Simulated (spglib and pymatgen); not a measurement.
Total pair distribution g(r) of the ideal crystal, all pairs weighted alike, broadened by a Gaussian of σ = 0.08 Å:

```
r (Å)  g(r)
-----  ----
2.1    0.00
2.2    0.04
2.3    0.55
2.4    1.42
2.5    0.77
2.6    0.09
2.7    0.00
2.8    0.00
2.9    0.05
3.0    0.77
3.1    3.02
3.2    3.56
3.3    2.51
3.4    2.07
3.5    1.60
3.6    1.17
3.7    1.52
3.8    1.78
3.9    1.72
4.0    1.23
4.1    0.55
4.2    0.23
4.3    0.34
4.4    0.29
4.5    0.50
4.6    0.62
4.7    0.40
4.8    0.24
4.9    0.50
5.0    1.12
5.1    1.41
5.2    1.02
5.3    0.42
5.4    0.51
5.5    0.89
5.6    1.05
5.7    1.06
5.8    1.85
5.9    2.32
6.0    1.24
```

Question: Pick the candidate that matches the pair distribution.
(A) K3ZnH5, I4/mcm (No. 140), a = b = 7.4675 Å, c = 11.1121 Å, α = β = γ = 90.00°
(B) K2ZnCl4, Pna2₁ (No. 33), a = 8.8753 Å, b = 12.5736 Å, c = 7.1589 Å, α = β = γ = 90.00°
(C) K6ZnS4, P6₃mc (No. 186), a = b = 9.7927 Å, c = 7.6347 Å, α = β = 90.00°, γ = 120.00°
(D) Zn2SeS, P-4m2 (No. 115), a = b = 3.9093 Å, c = 5.5221 Å, α = β = γ = 90.00°

Answer: C, K6ZnS4, P6₃mc (No. 186), a = b = 9.7927 Å, c = 7.6347 Å, α = β = 90.00°, γ = 120.00°

Other candidates: Zn2SeS, DFT-relaxed, Materials Project mp-1215430; K3ZnH5, DFT-relaxed, Materials Project mp-643270; K2ZnCl4, DFT-relaxed, Materials Project mp-618177.

Coordinates from mp-1147618 of the Materials Project (computed, not measured). Worked out with spglib and pymatgen to 0.01 Å.
